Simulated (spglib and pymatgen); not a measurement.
Space group I4/m (No. 87); a = 6.686 Å, b = 6.686 Å, c = 4.133 Å, α = 90.00°, β = 90.00°, γ = 90.00°

```
atom  site  symmetry       x       y       z
----  ----  --------  ------  ------  ------
Lu      2a     4/m..  0.0000  0.0000  0.0000
Au      8h       m..  0.3988  0.2001  0.0000
```

**Question.** Can this crystal be polar, piezoelectric or chiral, and how many independent tensor components has it?

**Answer.** 
```
Property                                                                                          Value
------------------------  -----------------------------------------------------------------------------
Point group                                                                                         4/m
Centre of inversion                                                                                 yes
Chiral (Sohncke) group                                                                               no
Spontaneous polarisation                                                                      forbidden
Dielectric tensor                                                 2 independent; non-zero ε11, ε22, ε33
Piezoelectric tensor                                                                           all zero
Elastic tensor            7 independent; non-zero C11, C12, C13, C16, C22, C23, C26, C33, C44, C55, C66
```

(Cartesian frame: a along x, b in the xy plane; Voigt indices.)

Structure: Materials Project mp-1068773, relaxed with DFT. By spglib and pymatgen, symprec 0.01 Å.
